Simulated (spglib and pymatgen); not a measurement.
```cif
data_C4Cr12
_chemical_formula_sum 'Cr12 C4'
_space_group_name_H-M_alt 'Pnma'
_space_group_IT_number 62
_space_group_name_Hall '-P 2ac 2n'
_cell_length_a 5.19041
_cell_length_b 6.59169
_cell_length_c 4.47497
_cell_angle_alpha 90.000
_cell_angle_beta 90.000
_cell_angle_gamma 90.000
loop_
_atom_site_label
_atom_site_type_symbol
_atom_site_symmetry_multiplicity
_atom_site_Wyckoff_symbol
_atom_site_fract_x
_atom_site_fract_y
_atom_site_fract_z
_atom_site_occupancy
Cr1 Cr 8 d 0.17396 0.55656 0.33924 1
Cr2 Cr 4 c 0.47399 0.25000 0.34450 1
C1 C 4 c 0.12656 0.25000 0.57062 1
```

**Question.** Describe the stacking of atomic layers parallel to (100) and the surface mesh of an ideal cut.

**Answer.** Surface mesh 4.475 Å × 6.592 Å, angle 90.0°, area 29.50 Å². The stacking repeats (up to a lateral shift) every 5.190 Å. Layers (atoms within 0.1 Å grouped), per mesh:

```csv
layer,height (Å),atoms,gap to next (Å)
1,0.00,Cr2,0.25
2,0.25,C,0.52
3,0.77,Cr,0.27
4,1.04,Cr,0.52
5,1.56,C,0.25
6,1.81,Cr2,0.79
7,2.60,Cr2,0.25
8,2.84,C,0.52
9,3.36,Cr,0.27
10,3.63,Cr,0.52
11,4.16,C,0.25
12,4.40,Cr2,0.79
```

Structure: Materials Project mp-1189286, relaxed with DFT. Worked out with spglib and pymatgen to 0.01 Å.
